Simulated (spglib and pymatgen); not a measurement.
```cif
data_N12V4Zn8
_chemical_formula_sum 'V4 Zn8 N12'
_space_group_name_H-M_alt 'Cmc21'
_space_group_IT_number 36
_space_group_name_Hall 'C 2c -2'
_cell_length_a 9.49769
_cell_length_b 5.56210
_cell_length_c 5.23977
_cell_angle_alpha 90.000
_cell_angle_beta 90.000
_cell_angle_gamma 90.000
loop_
_space_group_symop_operation_xyz
  'x, y, z'
  '-x, -y, z+1/2'
  '-x, y, z'
  'x, -y, z+1/2'
  'x+1/2, y+1/2, z'
  '-x+1/2, -y+1/2, z+1/2'
  '-x+1/2, y+1/2, z'
  'x+1/2, -y+1/2, z+1/2'
loop_
_atom_site_label
_atom_site_type_symbol
_atom_site_symmetry_multiplicity
_atom_site_Wyckoff_symbol
_atom_site_fract_x
_atom_site_fract_y
_atom_site_fract_z
_atom_site_occupancy
V1 V 4 a 0.00000 0.16229 0.96171 1
Zn1 Zn 8 b 0.16666 0.33629 0.47308 1
N1 N 8 b 0.34736 0.18063 0.35897 1
N2 N 4 a 0.00000 0.14648 0.31856 1
```

Decompose the zone-centre vibrations into irreducible representations and say which are IR or Raman active.

Point group mm2, 12 atoms in the primitive cell, 36 modes. Γ = 10A1 + 8A2 + 8B1 + 10B2. Acoustic: A1 + B1 + B2. IR active: 9A1 + 7B1 + 9B2. Raman active: 9A1 + 8A2 + 7B1 + 9B2. Silent: none. (Labels as in phonopy's character tables, standard setting.)

Coordinates from mp-1029262 of the Materials Project (computed, not measured). Analysis: spglib and pymatgen, 0.01 Å.
